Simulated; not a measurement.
A thermal frame of NaCl (rock salt), cell Na32Cl32, with the crystal as the starting point [in the run: it stayed crystalline; mean temperature 856 K (target 810 K); density 1.97 g/cm³, volume +10 % from the start crystal's], from MD with r2SCAN at 810 K. Level of theory: r2SCAN (plane waves, PAW).

```
Item                                              Result
-----------------  -------------------------------------
plane-wave cutoff                                 500 eV
k-points                                          Γ only
Fermi-Dirac width                               0.070 eV
spin               not polarised; no spin-orbit coupling
```

A check of the k-sampling: on the last frame of the same run a denser mesh moved the r2SCAN forces by 0.001 eV/Å rms, the static pressure by -0.01 GPa and the free energy by -1 meV/atom.

```xyz
64
Lattice="11.6474 0.0000 0.0000 0.0000 11.6474 0.0000 0.0000 0.0000 11.6474" Properties=species:S:1:pos:R:3:forces:R:3 pbc="T T T"
Na    0.2368   -0.4993    0.3733  -0.340   0.662   0.057
Na    0.0246    3.2425    3.3821   0.400  -0.709  -0.226
Na    3.0040   -0.3231    2.8572  -0.152   0.248   1.173
Na    2.8344    3.0629    0.0257  -0.240  -0.181   1.179
Cl    2.9094   -0.1791    0.4673   0.535  -0.045  -1.248
Cl    3.0393    2.8625    2.9726   0.095  -0.415  -0.121
Cl    0.2674    0.2494    2.9944  -0.111  -0.252   0.447
Cl    0.1934    2.7798    0.2786  -0.158   0.269  -0.239
Na    0.0168   -0.0680    5.9693   0.160   0.196  -0.094
Na   -0.4147    3.5036    8.9363   0.419  -0.610   0.161
Na    2.8794   -0.0924    9.2268   0.131   0.228   0.239
Na    2.5682    2.7205    6.9379   0.132  -0.165  -1.033
Cl    2.7436   -0.1866    6.6677   0.401   0.097  -0.623
Cl    3.1733    2.7804    9.3054   0.291   0.032  -0.240
Cl    0.0477   -0.0962    8.8872  -0.218   0.051   0.396
Cl   -0.0295    2.6960    6.2207  -0.157   0.435   0.188
Na    0.1936    5.8604    0.3735   0.062  -0.217   0.076
Na    0.5554    8.2433    3.5257  -0.271   0.935  -0.525
Na    3.0494    5.3199    3.5226  -0.160   0.477  -0.071
Na    3.0841    8.6041    0.2338   0.011  -0.124   0.265
Cl    2.9350    5.7583    0.1481   0.417   0.070   0.093
Cl    3.1198    8.5406    3.0880   0.291   0.004   0.128
Cl    0.1266    5.8556    3.5294  -0.069  -0.748  -0.405
Cl    0.2304    8.5611    0.4946  -0.065  -0.093  -0.104
Na   -0.2660    5.8534    6.0790   0.610  -0.030   0.375
Na    0.4127    8.9880    8.8383  -0.062  -0.435   0.032
Na    2.7248    5.8603    8.8413   0.860  -0.067   0.311
Na    3.4391    8.5923    6.5296  -0.610   0.246  -0.214
Cl    2.4072    5.5886    6.2223   0.590   0.162  -0.021
Cl    3.1814    8.8661    9.2395  -0.030  -0.365  -0.192
Cl    0.2834    5.9711    9.2360  -0.826   0.277  -0.188
Cl    0.1922    8.9259    5.9547  -0.211  -0.525   0.729
Na    6.1159   -0.3004    0.4275   0.156   0.115  -0.154
Na    5.8178    2.4080    3.1351  -0.101   0.414   0.188
Na    8.9851    0.2968    3.2897   0.160  -0.731  -0.231
Na    9.0686    2.9118    0.5208   0.445  -0.452  -0.187
Cl    8.9088   -0.1405    0.4034   0.096  -0.214  -0.124
Cl    9.0792    2.8147    3.1617  -0.406   0.290   0.619
Cl    6.1456   -0.1517    3.6202  -0.331  -0.145  -0.632
Cl    6.5302    2.6662    0.5424  -0.994   0.139  -0.246
Na    6.0968   -0.0743    6.2679  -0.140   0.040  -0.015
Na    5.9866    3.1337    9.0256  -0.204  -0.299  -0.044
Na    8.9945   -0.2803    9.0153  -0.170   0.085   0.145
Na    8.5507    2.7929    6.3308   0.110  -0.043  -0.079
Cl    8.9298    0.1706    5.9391  -0.164  -0.201   0.596
Cl    8.7059    3.2134    9.3528  -0.103  -1.082  -0.402
Cl    6.2405    0.0059    8.8974  -0.027  -0.057   0.369
Cl    5.5890    3.0628    6.2283   0.295  -0.703  -0.103
Na    5.7794    5.3867    0.6593   0.035   0.178  -0.090
Na    5.8483    8.5960    3.2227   0.385  -0.002   0.075
Na    8.8154    5.3937    3.7226  -0.048   0.425  -0.843
Na    8.9767    8.5789    0.6718   0.136  -0.038   0.094
Cl    9.2676    5.4546    0.8923  -0.484   0.722  -0.443
Cl    8.8606    8.5426    3.4911  -0.074  -0.178   0.020
Cl    5.7717    5.5755    3.2636   0.174   0.116   0.163
Cl    6.3045    8.4828    0.3946  -0.517  -0.005   0.030
Na    5.6923    5.5948    5.8974   0.076   0.267  -0.051
Na    6.1209    8.4734    8.8367  -0.377   0.307   0.341
Na    8.5836    5.5817    9.5865  -0.001   0.992   0.096
Na    8.9782    8.2215    6.2679  -0.192   0.381  -0.154
Cl    8.8699    5.4977    6.2676  -0.374   0.052   0.331
Cl    8.6139    8.1099    9.1644   0.743   0.624  -0.157
Cl    5.6780    5.8849    8.4154  -0.078  -0.219   0.900
Cl    5.9722    8.7534    6.1924   0.250  -0.185  -0.314
```

```yaml
free energy on this k-sampling (the code's own zero, frozen cores included): -82434.7 eV
static pressure (no kinetic part): -0.25 GPa
rms_force_component: 0.391 eV/Å
largest_force: 1.36 eV/Å on atom 5
Kohn-Sham gap at the supercell's Γ point: 4.72 eV
```

Static stress tensor (GPa, compression positive):
```
-0.54   0.15  -0.05
 0.15  -0.19   0.19
-0.05   0.19  -0.02
```
